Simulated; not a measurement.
# Si₂Ni: one structure

Si2Ni: tetragonal, a = 3.3130 Å, b = 3.3130 Å, c = 7.0356 Å, α = 90.00°, β = 90.00°, γ = 90.00°.

Question: Compute d for (1 0 -1) and (0 3 -1) and their interplanar angle.

Answer: d(1 0 -1) = 2.997 Å, d(0 3 -1) = 1.091 Å, angle between normals 86.2°; both lie in the zone [313].

Question: Compute d for (0 -2 3) and (-1 3 0) and their interplanar angle.

Answer: d(0 -2 3) = 1.353 Å, d(-1 3 0) = 1.048 Å, angle between normals 140.8°; both lie in the zone [-9 -3 -2].

Question: Give the spacings of the planes (100) and (-2 2 3) and the angle between them.

Answer: d(100) = 3.313 Å, d(-2 2 3) = 1.048 Å, angle between normals 129.2°; both lie in the zone [0 -3 2].

The structure was relaxed: PBE, not spin-polarised, no dispersion term. These elements were put into this structure type; it need not be a real phase. By spglib and pymatgen, symprec 0.01 Å.
